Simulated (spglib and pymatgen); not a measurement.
Sm3Os structure problem

Space group Pnma (No. 62); a = 7.4336 Å, b = 9.3509 Å, c = 6.5108 Å, α = 90.00°, β = 90.00°, γ = 90.00°

```json
[
 {"atom": "Sm", "site": "8d", "symmetry": "1", "x": "0.1732", "y": "0.0655", "z": "0.1719"},
 {"atom": "Sm", "site": "4c", "symmetry": ".m.", "x": "0.0448", "y": "0.2500", "z": "0.6335"},
 {"atom": "Os", "site": "4c", "symmetry": ".m.", "x": "0.3874", "y": "0.2500", "z": "0.4615"}
]
```

Problem. Which lines does a powder of this crystal give with Cu Kα radiation (λ = 1.54184 Å)?

Solution. Simulated powder pattern, Cu Kα, λ = 1.54184 Å (kinematic, ideal powder, no thermal factors, no anomalous dispersion; the 30 strongest lines at most, above 1 %, up to 2θ = 90°):

| 2θ (°) | d (Å) | I/Imax (%) | hkl |
|---|---|---|---|
| 18.11 | 4.898 | 34 | (101) |
| 18.98 | 4.675 | 23 | (020) |
| 20.47 | 4.339 | 41 | (111) |
| 29.27 | 3.051 | 40 | (211) |
| 29.97 | 2.982 | 36 | (102) |
| 30.73 | 2.909 | 60 | (220) |
| 31.49 | 2.841 | 100 | (112) |
| 31.83 | 2.811 | 74 | (031) |
| 33.54 | 2.672 | 45 | (022) |
| 33.74 | 2.656 | 81 | (221) |
| 34.10 | 2.630 | 87 | (131) |
| 35.71 | 2.514 | 30 | (122) |
| 37.66 | 2.388 | 55 | (230) |
| 37.98 | 2.369 | 49 | (212) |
| 38.51 | 2.338 | 22 | (040) |
| 38.89 | 2.316 | 40 | (301) |
| 40.11 | 2.248 | 45 | (311) |
| 44.56 | 2.033 | 16 | (113) |
| 47.80 | 1.903 | 49 | (123) |
| 49.00 | 1.859 | 21 | (331) |
| 51.11 | 1.787 | 26 | (401) |
| 55.12 | 1.666 | 25 | (332) |
| 57.76 | 1.596 | 16 | (430) |
| 58.00 | 1.590 | 17 | (104) |
| 58.23 | 1.584 | 26 | (152) |
| 59.29 | 1.558 | 21 | (060) |
| 62.49 | 1.486 | 19 | (252) |
| 67.28 | 1.392 | 15 | (153) |
| 76.38 | 1.247 | 16 | (334) |
| 79.83 | 1.202 | 15 | (035) |

Coordinates from mp-1190029 of the Materials Project (computed, not measured). Worked out with spglib and pymatgen to 0.01 Å.
